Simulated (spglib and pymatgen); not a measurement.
Film: MoPRh, Pnma (No. 62), a = 5.9479 Å, b = 3.9230 Å, c = 6.9802 Å, α = β = γ = 90.00°.

Substrate: AlN, P6₃mc (No. 186), a = b = 3.1286 Å, c = 5.0170 Å, α = β = 90.00°, γ = 120.00°; face (001).

Question: Find a small coincidence cell for low-index faces of MoPRh on AlN (001), and its misfit.

Answer: This is not unique; one that fits is lattice matching after Zur and McGill, cells up to 250 Å², about 3 % in length and 1 % in angle, strain as put on the film; geometry alone, chemistry at the interface ignored.

```json
[
 {"film face": "(100)", "film meshes": "none", "substrate meshes": "–", "area (Å²)": "–", "side 1 (Å)": "–", "side 2 (Å)": "–", "angle (°)": "–", "strain 1 (%)": "–", "strain 2 (%)": "–"},
 {"film face": "(010)", "film meshes": "5", "substrate meshes": "25", "area (Å²)": "211.9", "side 1 (Å)": "13.64", "side 2 (Å)": "15.64", "angle (°)": "83.4", "strain 1 (%)": "-1.1", "strain 2 (%)": "+3.1"},
 {"film face": "(001)", "film meshes": "none", "substrate meshes": "–", "area (Å²)": "–", "side 1 (Å)": "–", "side 2 (Å)": "–", "angle (°)": "–", "strain 1 (%)": "–", "strain 2 (%)": "–"},
 {"film face": "(110)", "film meshes": "none", "substrate meshes": "–", "area (Å²)": "–", "side 1 (Å)": "–", "side 2 (Å)": "–", "angle (°)": "–", "strain 1 (%)": "–", "strain 2 (%)": "–"}
]
```

AlN: Coordinates from mp-661 of the Materials Project (computed, not measured).

Structure: Materials Project mp-1103150, relaxed with DFT. Analysis: spglib and pymatgen, 0.01 Å.
